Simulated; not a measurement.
Molecule: sum formula GeHCl2, charge 1, multiplicity 1. 
Coordinates optimised at B3LYP-D3(BJ)/def2-TZVP:
```
Ge
H 1 1.5238
Cl 1 2.0601 2 121.05
Cl 1 2.0601 2 121.05 3 180.00
```
Charge +1, spin multiplicity 1.

Parts of the frozen-core correlation energy in STO-3G (hartree). Frozen orbitals: 24; correlated occupied orbitals by spin: 9 and 9; virtual: 4 and 4. Spin-orbit coupling is left out. No relativistic terms.

```csv
term,value
reference (HF),-2961.32989
MP2 opposite-spin,…
MP2 same-spin,-0.00796
CCSD correlation,…
(T),…
FCI minus CCSD(T),-0.00081
T1 diagnostic,0.017
largest doubles amplitude,0.050
```

Complete the blanks.


- MP2 opposite-spin, value: -0.04095
- CCSD correlation, value: -0.06366
- (T), value: -0.00325
